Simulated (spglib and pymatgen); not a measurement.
**ZrBr₂: a form to analyse**

```cif
data_Br36Zr18
_chemical_formula_sum 'Zr18 Br36'
_space_group_name_H-M_alt 'R-3 :H'
_space_group_IT_number 148
_space_group_name_Hall '-R 3'
_cell_length_a 13.66284
_cell_length_b 13.66284
_cell_length_c 9.49897
_cell_angle_alpha 90.000
_cell_angle_beta 90.000
_cell_angle_gamma 120.000
loop_
_atom_site_label
_atom_site_type_symbol
_atom_site_symmetry_multiplicity
_atom_site_Wyckoff_symbol
_atom_site_fract_x
_atom_site_fract_y
_atom_site_fract_z
_atom_site_occupancy
Zr1 Zr 18 f 0.14905 0.10737 0.14085 1
Br1 Br 18 f 0.05027 0.17821 0.32359 1
Br2 Br 18 f 0.30955 0.08067 0.00275 1
```

**Question.** Which lines does a powder of this crystal give with Cu Kα radiation (λ = 1.54184 Å)?

**Answer.** Simulated powder pattern, Cu Kα, λ = 1.54184 Å (kinematic, ideal powder, no thermal factors, no anomalous dispersion; the 30 strongest lines at most, above 1 %, up to 2θ = 90°):

```
2θ (°)  d (Å)  I/Imax (%)                       hkl
------  -----  ----------  ------------------------
11.95   7.407          27                (1 0 -1 1)
12.96   6.831          11                (1 1 -2 0)
20.15   4.408         8.3                (0 1 -1 2)
22.54   3.944         6.3                (3 0 -3 0)
26.09   3.416         5.9                (2 2 -4 0)
27.39   3.256         5.6    (3 -2 -1 2)+(1 2 -3 2)
28.18   3.166         5.9                    (0003)
28.78   3.102          22    (4 -3 -1 1)+(1 3 -4 1)
31.13   2.873         9.1    (2 -1 -1 3)+(1 1 -2 3)
33.18   2.700         100                (3 1 -4 2)
34.36   2.610         4.5    (5 -2 -3 1)+(3 2 -5 1)
34.74   2.582         7.3     (4 1 -5 0)+(1 4 -5 0)
35.76   2.511         5.0                (0 4 -4 2)
38.19   2.357         6.1    (5 -3 -2 2)+(2 3 -5 2)
38.67   2.328         5.2                (1 0 -1 4)
39.23   2.296         5.2                (0 5 -5 1)
41.49   2.177         6.1    (6 -4 -2 1)+(2 4 -6 1)
45.32   2.001         4.0    (4 1 -5 3)+(5 -4 -1 3)
47.25   1.924          32    (4 -3 -1 4)+(1 3 -4 4)
48.02   1.895          31     (2 5 -7 0)+(5 2 -7 0)
55.92   1.644         4.0    (3 1 -4 5)+(4 -1 -3 5)
56.61   1.626         8.6    (2 5 -7 3)+(7 -2 -5 3)
56.95   1.617         5.0    (6 2 -8 1)+(8 -2 -6 1)
58.28   1.583         4.9                    (0006)
59.61   1.551          14    (8 -6 -2 2)+(2 6 -8 2)
69.65   1.350         9.7    (6 2 -8 4)+(8 -2 -6 4)
77.63   1.230         5.7  (1 9 -10 1)+(11 -5 -6 1)
78.78   1.215          11    (7 -2 -5 6)+(2 5 -7 6)
79.94   1.200        10.0  (10 -1 -9 2)+(5 6 -11 2)
89.05   1.099         6.6  (11 -5 -6 4)+(1 9 -10 4)
```

Coordinates from mp-28495 of the Materials Project (computed, not measured). (spglib and pymatgen; tolerance 0.01 Å.)
